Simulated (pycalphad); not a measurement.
Source of the numbers: pycalphad with the COST 507 light-alloy database (1999); pressure 1 atm. The database dates from 1999; later assessments differ in places, in temperatures and in the compounds included. Diffusion is slow at the low end, where real alloys seldom reach equilibrium.

# Mg-15.12Cu-0.08051Al (wt.%): equilibrium cooling sequence

| T (K) | phases above | phases below |
|---|---|---|
| 866.3 | liquid | hcp + liquid |
| 758.8 | hcp + liquid | CUMG2 + hcp + liquid |
| 754.3 | CUMG2 + hcp + liquid | CUMG2 + hcp + LAVES_C15 |

Changes were sought between steps of 25 K, so a narrower field can be missed.

Database names, with the compositions (at.%) that they take in these runs: CUMG2: Mg 67 Cu 33; LAVES_C15: Cu 45-47 Mg 33 Al 19-22.
